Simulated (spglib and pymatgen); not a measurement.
# ZnCrO$_{4}$ in Cmcm

Space group Cmcm (No. 63); a = 5.509 Å, b = 8.291 Å, c = 6.289 Å, α = 90.00°, β = 90.00°, γ = 90.00°

| atom | site | symmetry | x | y | z |
|---|---|---|---|---|---|
| Zn | 4a | 2/m.. | 0.0000 | 0.0000 | 0.0000 |
| Cr | 4c | m2m | 0.0000 | 0.3586 | 0.2500 |
| O | 8g | ..m | 0.2523 | 0.4740 | 0.2500 |
| O | 8f | m.. | 0.0000 | 0.2456 | 0.0402 |

Do the factor-group analysis of the Γ-point phonons.

Point group mmm, 12 atoms in the primitive cell, 36 modes. Γ = 5Ag + 4B1g + 2B2g + 4B3g + 3Au + 6B1u + 7B2u + 5B3u. Acoustic: B1u + B2u + B3u. IR active: 5B1u + 6B2u + 4B3u. Raman active: 5Ag + 4B1g + 2B2g + 4B3g. Silent: 3Au. (Labels as in phonopy's character tables, standard setting.)

Structure: Materials Project mp-755896, relaxed with DFT. Worked out with spglib and pymatgen to 0.01 Å.
